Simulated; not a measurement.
Space group Cmcm (No. 63); a = 4.0675 Å, b = 16.1906 Å, c = 3.9278 Å, α = 90.00°, β = 90.00°, γ = 90.00°

```json
[
 {"atom": "Ge", "site": "4c", "symmetry": "m2m", "x": "0.0000", "y": "0.0516", "z": "0.7500"},
 {"atom": "Ge", "site": "4c", "symmetry": "m2m", "x": "0.0000", "y": "0.2476", "z": "0.2500"},
 {"atom": "Y", "site": "4c", "symmetry": "m2m", "x": "0.0000", "y": "0.6037", "z": "0.2500"}
]
```

Question: Describe the stacking of atomic layers parallel to (001) and the surface mesh of an ideal cut.

Answer: Surface mesh 4.067 Å × 8.347 Å, angle 104.1°, area 32.93 Å². The stacking repeats (up to a lateral shift) every 3.928 Å. Layers (atoms within 0.1 Å grouped), per mesh:

```
layer  height (Å)  atoms  gap to next (Å)
-----  ----------  -----  ---------------
1            0.00  Ge2 Y             1.96
2            1.96  Ge2 Y             1.96
```

The structure was relaxed: PBE, not spin-polarised, no dispersion term. The cell is a decorated prototype, which may or may not be a known phase. By spglib and pymatgen, symprec 0.01 Å.
